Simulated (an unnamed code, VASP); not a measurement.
# SnSe2: VASP beside the unnamed code, part 2 of 3

One calculation is typed for both programs; each brings its own data sets and cutoff. How far apart do they land?  The cell comes out of the VASP series on this material, whose earlier steps may have relaxed, scaled or displaced it; both programs get it as it stands.

VASP 6.6.1 and the unnamed code.

So far. Step 2 (VASP: band structure, BLYP with D4): The run ends at a pressure of -0.02 GPa, with forces up to 0.0063 eV/Å.

### Step 5. The unnamed code: band structure, r2SCAN

Level of this step: the unnamed code beside VASP: Kohn-Sham DFT, plane waves, r2SCAN (unnamed code).

The same path points are solved in both programs, so levels can be compared one by one.

The cell comes out of the VASP series on this material, whose earlier steps may have relaxed, scaled or displaced it; both programs get it as it stands.

The input, input.yaml:

```yaml
crystal:
  lattice:
    - [3.9075611574, 0.0, 0.0]
    - [-1.9537805787, 3.3840472291, 0.0]
    - [0.0, 0.0, 5.8568729576]
  atoms:
    - { symbol: Sn, position: [0.0, 0.0, 0.0] }
    - { symbol: Se, position: [0.6666666667, 0.3333333333, 0.7273948134] }
    - { symbol: Se, position: [0.3333333333, 0.6666666667, 0.2726051866] }
hamiltonian:
  xc: r2scan
  pseudopotentials: { kind: paw }
kpoints:
  mp_grid: { grid: [7, 7, 4] }
  band_path:
    path:
      - [0.0, 0.0, 0.0]
      - [0.13333, 0.0, 0.0]
      - [0.3, 0.0, 0.0]
      - [0.46667, 0.0, 0.0]
      - [0.46667, 0.06667, 0.0]
      - [0.41111, 0.17778, 0.0]
      - [0.35556, 0.28889, 0.0]
      - [0.28889, 0.28889, 0.0]
      - [0.17778, 0.17778, 0.0]
      - [0.06667, 0.06667, 0.0]
      - [0.0, 0.0, 0.03333]
      - [0.0, 0.0, 0.2]
      - [0.0, 0.0, 0.36667]
      - [0.0, 0.0, 0.5]
      - [0.16667, 0.0, 0.5]
      - [0.3, 0.0, 0.5]
      - [0.46667, 0.0, 0.5]
      - [0.46667, 0.06667, 0.5]
      - [0.41111, 0.17778, 0.5]
      - [0.35556, 0.28889, 0.5]
      - [0.28889, 0.28889, 0.5]
      - [0.17778, 0.17778, 0.5]
      - [0.06667, 0.06667, 0.5]
      - [0.5, 0.0, 0.46667]
      - [0.5, 0.0, 0.33333]
      - [0.5, 0.0, 0.3]
      - [0.5, 0.0, 0.13333]
      - [0.33333, 0.33333, 0.0]
      - [0.33333, 0.33333, 0.16667]
      - [0.33333, 0.33333, 0.33333]
      - [0.33333, 0.33333, 0.5]
    npoints: 1
scf:
  occupations: { method: fermi_dirac, width: 0.05 }
  n_extra_bands: 7
output:
  forces: true
  stress: true
  eigenvalues: true
  write_density: true
  write_potential: true
  elf: true
  volumetric_format: npy
```

On the command line:

```sh
dft run input.yaml --threads 2 --pin off --max-ram 4608MiB --backend cpu --events-out ev --progress --plain --runs-dir out
```

Numbers of over 12 decimals in the logs are rounded to 6 here.

Log:

```text
[...]
Crystal: 3 atoms, lattice volume = 77.448 Å³
Basis set: ecut = 500 eV, 1959 PW (Γ), exchange–correlation on 120×120×180 points (64 copies of the dense FFT grid, shifted against one another)
Bands: 30, of which v1, the nominal top of the filled ones, is band 23 counted from 1 (22 counted from 0)
Symmetry: 12 space group operations
[...]
k-points: 28 of 196
[...]
k-point 0: bands = [... 19 lower, 7.2025, 7.2801, 7.2801, 8.0825, 8.8271, 11.2806, 12.7621, 12.7621, ... 3 higher]
  k-point 1: bands = [... 19 lower, 7.0371, 7.0371, 7.5068, 7.5068, 9.9073, 11.2495, 12.4968, 12.4968, ... 3 higher]
  k-point 2: bands = [... 19 lower, 6.9680, 6.9680, 7.6407, 7.6407, 10.5919, 11.0914, 12.2544, 12.2544, ... 3 higher]
  k-point 27: bands = [... 19 lower, 3.8094, 4.4466, 7.6870, 7.6915, 10.3120, 12.6272, 12.9443, 13.9539, ... 3 higher]
[key lines of the parts left out:]
SCF converged after 6 iterations
Free energy (F): -16996.071776 eV
Fermi energy:    8.424826 eV
P = ⅓ Tr σ = -1.4635 GPa (-14.635 kbar)
```

Wall time 7.8 s (2 threads of Intel Xeon Platinum 8488C (Sapphire Rapids), shared host); peak memory 0.61 GiB.

### Step 6. VASP: band structure, r2SCAN

The same cell, functional, mesh and smearing now go to VASP, with its own data sets and cutoff.

The input, INCAR:

```
SYSTEM = SnSe2
PREC = Accurate
ENCUT = 400
EDIFF = 1E-06
NELM = 100
ISMEAR = -1
SIGMA = 0.05
LREAL = .FALSE.
ALGO = Normal
METAGGA = R2SCAN
LASPH = .TRUE.
LORBIT = 11
LWAVE = .FALSE.
LCHARG = .FALSE.
```

The input, POSCAR:

```
SnSe2
1.0
    3.9075611574      0.0000000000      0.0000000000
   -1.9537805787      3.3840472291      0.0000000000
    0.0000000000      0.0000000000      5.8568729576
Sn Se
1 2
Direct
    0.0000000000      0.0000000000      0.0000000000
    0.6666666667      0.3333333333      0.7273948134
    0.3333333333      0.6666666667      0.2726051866
```

The input, KPOINTS:

```
Automatic mesh
0
Gamma
7 7 4
0 0 0
```

The input, KPOINTS_OPT:

```
Line mode
16
Line-mode
Reciprocal
  0.00000000   0.00000000   0.00000000 GAMMA
  0.50000000   0.00000000   0.00000000 M

  0.50000000   0.00000000   0.00000000 M
  0.33333333   0.33333333   0.00000000 K

  0.33333333   0.33333333   0.00000000 K
  0.00000000   0.00000000   0.00000000 GAMMA

  0.00000000   0.00000000   0.00000000 GAMMA
  0.00000000   0.00000000   0.50000000 A

  0.00000000   0.00000000   0.50000000 A
  0.50000000   0.00000000   0.50000000 L

  0.50000000   0.00000000   0.50000000 L
  0.33333333   0.33333333   0.50000000 H

  0.33333333   0.33333333   0.50000000 H
  0.00000000   0.00000000   0.50000000 A

  0.50000000   0.00000000   0.50000000 L
  0.50000000   0.00000000   0.00000000 M

  0.33333333   0.33333333   0.00000000 K
  0.33333333   0.33333333   0.50000000 H
```

The projector-augmented-wave data sets are Sn_d and Se (PBE family, release 64).

On the command line:

```sh
mpirun -np 1 vasp_std
```

Log:

```text
[banner, memory and clock lines left out]
running    1 mpi-ranks, on    1 nodes
[...]
[... a notice as in an earlier step ...]

 LDA part: xc-table for (None), standard interpolation
 POSCAR, INCAR and KPOINTS ok, starting setup
[...]
entering main loop
       N       E                     dE             d eps       ncg     rms          rms(c)
DAV:   1     0.132242163179E+03    0.13224E+03   -0.11065E+04   960   0.149E+03
DAV:   2    -0.412380311864E+02   -0.17348E+03   -0.17046E+03  1098   0.357E+02
DAV:   3    -0.584920217949E+02   -0.17254E+02   -0.16692E+02  1165   0.111E+02
DAV:   4    -0.590295333149E+02   -0.53751E+00   -0.53680E+00  1183   0.208E+01
[...]
DAV:  11    -0.545358521685E+02   -0.31688E-04   -0.72966E-05  1089   0.690E-02    0.128E-02
DAV:  12    -0.545358547628E+02   -0.25943E-05   -0.10132E-05  1166   0.260E-02    0.495E-03
DAV:  13    -0.545358549395E+02   -0.17667E-06   -0.67070E-07   633   0.596E-03
   1 F= -.54535855E+02 E0= -.54535760E+02  d E =-.190863E-03
 Start KPOINTS_OPT (optional k-point list driver)
k-point batch [1-28\144]
       N       E                     dE             ncg
DAV:   1    -0.229926144111E+03   -0.15117E+05      972
DAV:   2    -0.509249191980E+04   -0.48626E+04     1087
DAV:   3    -0.558130963966E+04   -0.48882E+03     1174
DAV:   4    -0.559551466034E+04   -0.14205E+02     1173
DAV:   5    -0.559589324586E+04   -0.37859E+00     1382
DAV:   6    -0.559590039022E+04   -0.71444E-02     1249
DAV:   7    -0.559590055842E+04   -0.16820E-03     1344
DAV:   8    -0.559590055977E+04   -0.13544E-05      989
DAV:   9    -0.559590056003E+04   -0.25977E-06      807
[...]
k-point batch [141-144\144]
       N       E                     dE             ncg
DAV:   1     0.182826611693E+05   -0.32680E+04      137
DAV:   2     0.176034630826E+05   -0.67920E+03      152
DAV:   3     0.175399637790E+05   -0.63499E+02      181
DAV:   4     0.175384942123E+05   -0.14696E+01      157
DAV:   5     0.175384426580E+05   -0.51554E-01      199
DAV:   6     0.175384422783E+05   -0.37972E-03      149
DAV:   7     0.175384422623E+05   -0.15976E-04      215
DAV:   8     0.175384422623E+05   -0.84339E-07      116
```

Hardware: 1 MPI rank of Intel Xeon Platinum 8488C (Sapphire Rapids), shared host.

From OUTCAR (step 6):

```text
  Total       -0.8992831     -0.8992831     -0.3429354     -0.0000000      0.0000000     -0.0000000
  in kB      -18.6036867    -18.6036867     -7.0943869     -0.0000000      0.0000000     -0.0000000
  external PRESSURE =     -14.7672534 kB  Pullay stress =       0.0000000 kB

 POSITION                                       TOTAL-FORCE (eV/Angst)
 -----------------------------------------------------------------------------------
      0.00000      0.00000      0.00000        -0.000000      0.000000      0.000000
      1.95378      1.12802      4.26026        -0.000000     -0.000000      0.563723
     -0.00000      2.25603      1.59661         0.000000      0.000000     -0.563723
 -----------------------------------------------------------------------------------
    total drift:                               -0.000000      0.000000     -0.000000

  FREE ENERGIE OF THE ION-ELECTRON SYSTEM (eV)
  ---------------------------------------------------
  free  energy   TOTEN  =       -54.5358549395 eV

  energy  without entropy=      -54.5356640768  energy(sigma->0) =      -54.53575951

[... 2 parts as in an earlier step ...]

[... 1 further part left out ...]
[key lines of the parts left out:]
E-fermi :   4.4888
```

The run ends at a pressure of -1.48 GPa, with forces up to 0.56 eV/Å.

### Step 7. Comparison

What differs besides the data sets and the points named for the pairs above, as far as they apply: VASP keeps PBE cores, the unnamed code makes them for the functional; the cutoff is 500 eV in the unnamed code and 400 eV in VASP. Total energies have different zeros and are not compared.

The two programs side by side:

```
                     quantity  unnamed  VASP  difference
               pressure (GPa)   -1.46  -1.48       +0.01
gap over the path points (eV)   0.497  0.497       0.000
```

Forces (eV/Å; atoms numbered as in POSCAR):

```
atom       unnamed x, y, z          VASP x, y, z
 Sn1   0.000, 0.000, 0.000   0.000, 0.000, 0.000
 Se2   0.000, 0.000, 0.574   0.000, 0.000, 0.564
 Se3  0.000, 0.000, -0.574  0.000, 0.000, -0.564
```

Levels at points of the path, from each program's valence-band top (eV; 4 filled, then empty):

```
k (reciprocal lattice)                            unnamed                               VASP
     0.000 0.000 0.000  -1.01 -0.93 -0.93 -0.13 0.62 3.07  -1.01 -0.93 -0.93 -0.13 0.61 3.07
     0.133 0.000 0.000  -1.71 -1.64 -0.53 -0.04 1.72 3.67  -1.71 -1.64 -0.53 -0.04 1.71 3.67
     0.300 0.000 0.000  -3.09 -2.56 -0.76 -0.47 1.55 3.86  -3.09 -2.57 -0.76 -0.47 1.55 3.86
     0.467 0.000 0.000  -3.50 -2.98 -1.89 -0.55 1.19 3.70  -3.50 -2.98 -1.89 -0.55 1.19 3.70
     0.467 0.067 0.000  -3.46 -3.08 -1.94 -0.79 1.17 3.98  -3.45 -3.08 -1.93 -0.79 1.17 3.98
     0.411 0.178 0.000  -3.43 -3.28 -1.95 -1.72 0.94 5.26  -3.43 -3.28 -1.95 -1.72 0.94 5.25
     0.356 0.289 0.000  -3.62 -3.26 -2.34 -2.14 0.63 6.43  -3.62 -3.26 -2.34 -2.14 0.63 6.43
     0.289 0.289 0.000  -3.63 -3.00 -2.47 -1.87 0.71 6.28  -3.63 -3.00 -2.47 -1.86 0.71 6.27
     0.178 0.178 0.000  -3.73 -1.72 -1.72 -0.58 1.56 5.09  -3.74 -1.72 -1.72 -0.57 1.56 5.09
     0.067 0.067 0.000   -1.96 -0.91 -0.91 0.00 1.58 3.66   -1.96 -0.92 -0.91 0.00 1.58 3.66
```

The forces differ by 4.7 meV/Å r.m.s., which is 1.8 % of the r.m.s. force of 0.27 eV/Å (both taken over all components). Among the levels compared (up to four filled and three empty ones at each point), filled levels agree within 4 meV and empty ones within 6 meV. The unnamed code's pressure holds a Pulay correction of 0.01 GPa; VASP's holds none.

### Step 8. The unnamed code: band structure, BLYP with D4, spin-orbit coupling

Levels along a path test the potential and the projectors away from the mesh points.

The cell comes out of the VASP series on this material, whose earlier steps may have relaxed, scaled or displaced it; both programs get it as it stands.

input.yaml, as its differences from that of step 5:

```diff
@@ -10,6 +10,10 @@
 hamiltonian:
-  xc: r2scan
-  pseudopotentials: { kind: paw }
+  xc: blyp
+  pseudopotentials: { kind: paw_fr }
+  dispersion: d4
+magnetization:
+  noncollinear: true
+  spin_orbit: true
 kpoints:
-  mp_grid: { grid: [7, 7, 4] }
+  mp_grid: { grid: [5, 5, 3] }
   band_path:
@@ -40,3 +44,2 @@
       - [0.5, 0.0, 0.46667]
-      - [0.5, 0.0, 0.33333]
       - [0.5, 0.0, 0.3]
@@ -50,3 +53,3 @@
   occupations: { method: fermi_dirac, width: 0.05 }
-  n_extra_bands: 7
+  n_extra_bands: 14
 output:
@@ -55,5 +58 @@
   eigenvalues: true
-  write_density: true
-  write_potential: true
-  elf: true
-  volumetric_format: npy
```

On the command line:

```sh
dft run input.yaml --threads 2 --pin off --max-ram 4608MiB --backend cpu --events-out ev --progress --plain --runs-dir out
```

Log:

```text
[...]
non-collinear run that drives no moment, with spin-orbit: no starting moment large enough to seed its density (crystal.atoms[].spin), no starting occupations that ask for one, no magnetisation constraint and no magnetic field, so the semilocal B_xc is pinned to zero
Crystal: 3 atoms, lattice volume = 77.448 Å³
[...]
k-point 1: bands = [... 42 lower, 8.1147, 8.1147, 8.4072, 8.4072, 10.5218, 10.5218, 11.4318, 11.4318, ... 10 higher]
  k-point 2: bands = [... 42 lower, 8.3733, 8.3733, 8.7030, 8.7030, 10.4243, 10.4243, 12.1414, 12.1414, ... 10 higher]
  k-point 11: bands = [... 42 lower, 7.5985, 7.5985, 8.2353, 8.2353, 10.1223, 10.1223, 12.9878, 12.9878, ... 10 higher]
[key lines of the parts left out:]
SCF converged after 10 iterations
Magnetization: |M| = 0.0000 μB,  M = (+0.0000, +0.0000, +0.0000) μB
Free energy (F): -17006.352524 eV
Fermi energy:    8.829010 eV
P = ⅓ Tr σ = 0.0115 GPa (0.115 kbar)
```

Wall time 14 s (2 threads); peak memory 0.64 GiB; 23 s of CPU time.

[end of part 2 of 3]

[Lines on the potential files, build, host, timing and source positions are cut from VASP's logs without a mark.]

[Logs are printed without paths, hosts, clocks, repeated set-up lines and the standing remarks that a program may print on its own settings, such as how far it seeks lower states.]

[Hosts, paths, dates, database ids (printed as entryN), source tags and the programs' standing remarks are cut or masked in the printed files.]
